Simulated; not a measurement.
Output of an unnamed-code run (abridged):

```
WARN dft: RAYON_NUM_THREADS=1 ignored (pool sized by the plan → 1); use --threads N
basis.fft_grid_basis auto: the FFT boxes are laid along the combinations [[1, 0, 1], [0, 1, 1], [0, 0, 1]] of the cell's own vectors, 3.146, 3.146 and 4.699 Å …
Pseudopotentials: kind: paw
Pseudopotential: Al, paw, valence charge 3
Pseudopotential: Os, paw, valence charge 16
Crystal: 3 atoms, lattice volume = 40.960 Å³
Basis set: ecut = 420 eV, 793 PW (Γ), FFT grids on a1+a3, a2+a3, a3
Bands: 15, of which v1, the nominal top of the filled ones, is band 11 counted from 1 (10 counted from 0)
Symmetry: 8 space group operations
Space group: I4mm (ITA 107), of the structure as read, at distance tolerance 3.4e-5 Å
k-points: 126 of 1331 (time reversal used)
PAW frozen core: Al, regenerated for the run's functional, and the local potential with it
PAW frozen core: Os, regenerated for the run's functional, and the local potential with it
Initial density: superposition of atomic densities (neutral atoms: chi_scale 0, normalization atom), corrected by the library's trained network
Initial wavefunctions: pseudopotential atomic-orbital guess
Eigensolver: davidson
Functional: x = slater, c = lda
SCF iter   1: F=—  HF=-12145.891774 eV  |F-HF|=—  |Δ(HF+E_count)|=         —  Δρ=4.91e-3  dr2=7.47e-3  ethr=1.77e-3  ⟨swp⟩=5.4  Hψ=10244  notcnv=0
all-band conjugate gradients solve this SCF's bands
preconditioner: auto → none
SCF iter   2: F=—  HF=-12145.889819 eV  |F-HF|=—  |Δ(HF+E_count)|=   1.95e-3  Δρ=2.11e-3  dr2=1.14e-3  ethr=3.39e-5  ⟨swp⟩=1.4  Hψ=3168  notcnv=0
SCF iter   3: F=—  HF=-12145.889523 eV  |F-HF|=—  |Δ(HF+E_count)|=   2.96e-4  Δρ=3.01e-4  dr2=3.55e-5  ethr=5.16e-6  ⟨swp⟩=1.6  Hψ=2424  notcnv=0
SCF iter   4: F=—  HF=-12145.889516 eV  |F-HF|=—  |Δ(HF+E_count)|=   6.85e-6  Δρ=5.64e-5  dr2=2.28e-6  ethr=1.61e-7  ⟨swp⟩=2.0  Hψ=2677  notcnv=0
SCF iter   5: F=—  HF=-12145.889516 eV  |F-HF|=—  |Δ(HF+E_count)|=   4.23e-7  Δρ=2.21e-5  dr2=4.27e-7  ethr=1.04e-8  ⟨swp⟩=2.0  Hψ=2710  notcnv=0
SCF iter   6: F=-12145.889516 eV  HF=-12145.889516 eV  |F-HF|=3.37e-8  |Δ(HF+E_count)|=   1.04e-7  Δρ=8.11e-6  dr2=4.54e-8  ethr=4.55e-10  ⟨swp⟩=4.4  Hψ=6823  notcnv=0
SCF 1 converged in 6 iterations: F = -12145.889516 eV  dr2 = 4.54e-8
SCF converged after 6 iterations
Free energy (F): -12145.889516 eV
Harris-Foulkes:  -12145.889516 eV  (|F-HF|=3.37e-8)
Internal energy: -12145.889256 eV  (E = F + TS)
E sigma→0 (E₀):  -12145.889386 eV
Entropy (-TS):   -0.000260 eV (-0.087 meV/atom)
Fermi energy:    15.026843 eV
--- Per-component energies (eV) ---
  E_band       = -174.307464
  E_kinetic    = 616.793469
  E_local      = -1605.495751  (includes V_loc(G=0)·N_el)
  E_nonlocal   = 26.748371
  E_hartree    = 679.708047
  E_xc         = -347.262989
  E_vxc        = -346.955064  (∫ρ·V_xc dr)
  E_paw        = -9635.106954  (= ΣΔE_a)
  E_vpaw       = -224.815036  (= ΣTr[D̂ρ^β])
  E_aug_tail   = -0.000073  (compensation charges beyond the density's cutoff)
  E_ewald      = -1881.747542
  E_core_change = 0.474167  (= ΣΔE_core)
  E_smearing   = -0.000260  (= −TS)
  E_closure    = 0.000000  (closes the sum)
  Σ components = -12145.889516   (vs F -12145.889516, Δ=0.00e0)
--- Forces (eV/Å), atoms counted from 1 ---
  atom   1  Al    -0.00000000    -0.00000000    -0.63055643
  atom   2  Al     0.00000000     0.00000000     0.38698477
  atom   3  Os    -0.00000000     0.00000000     0.24372004
  max |Σ_I F_I| component: 1.48e-4 eV/Å
--- Stress (GPa, compression-positive) ---
       -2.474002       0.000000      -0.000000
        0.000000      -2.474002      -0.000000
       -0.000000       0.000000      -0.277271
  P = ⅓ Tr σ = -1.7418 GPa (-17.418 kbar)
  The stress holds the Pulay correction. Without it, at fixed plane waves, as pw.x and ABINIT print it: P = -1.8047 GPa
--- Band table (eV; the first three rows and the last of 126) ---
  k-point 0: bands = ["-71.0177", "-30.4671", "-30.4671", "-30.3007", "3.2668", "8.9696", "10.5954", "12.7775", "12.7775", "12.9872", "14.0293", "17.9756", "19.4215", "20.3495", "20.3495"]
  k-point 1: bands = ["-71.0171", "-30.4768", "-30.4762", "-30.2987", "3.5553", "9.2145", "10.7305", "11.9329", "12.3705", "13.5538", "14.0027", "17.9112", "19.1187", "19.8322", "20.1003"]
  k-point 2: bands = ["-71.0154", "-30.5024", "-30.5007", "-30.2936", "4.3900", "9.8630", "11.1390", "11.3004", "11.4803", "12.4154", "14.8850", "17.7647", "18.6682", "19.0455", "19.3568"]
  k-point 125: bands = ["-71.0174", "-30.4775", "-30.4663", "-30.3020", "5.4547", "5.9521", "10.4399", "12.0798", "13.2575", "13.4061", "13.8193", "16.9140", "17.8933", "21.6403", "21.8381"]
```

The structure:

```
CELL_PARAMETERS angstrom
     -1.57293     1.57293     4.13882
      1.57293    -1.57293     4.13882
      1.57293     1.57293    -4.13882
ATOMIC_POSITIONS crystal
  Al 0.34471 0.34471 0.00000
  Al 0.66133 0.66133 0.00000
  Os 0.00000 0.00000 0.00000
```

Task: Write an input that gives this output.

Result: Other spellings and defaults could give the same log, and not every line can be read from it. The input that was run (DFT, LDA (PW92), plane waves, default PAW files made with PBE):

Input for the unnamed code:
```yaml
crystal:
  lattice:
    - [-1.572932, 1.572932, 4.138816]
    - [1.572932, -1.572932, 4.138816]
    - [1.572932, 1.572932, -4.138816]
  atoms:
    - { symbol: Al, position: [0.344710, 0.344710, 0.000000] }
    - { symbol: Al, position: [0.661330, 0.661330, 0.000000] }
    - { symbol: Os, position: [0.000000, 0.000000, 0.000000] }
basis:
  ecutwfc: 420.0 eV
kpoints:
  mp_grid: { grid: [11, 11, 11] }
hamiltonian:
  xc: lda
  pseudopotentials: { kind: paw }
scf:
  occupations: { method: fermi_dirac, width: 0.05 eV }
output:
  forces: true
  eigenvalues: true
  stress: true
```

The starting cell comes from a database of computed structures (which also holds hypothetical and non-ambient phases and stackings), without a prior relaxation at this level. Its lattice was rescaled by up to half a per cent. One atom was moved a little off its site on purpose. Spin-orbit coupling is off. The unnamed code's pressure includes its estimate of the finite-basis (Pulay) stress.

The unnamed code is a quantum-chemistry and plane-wave program.
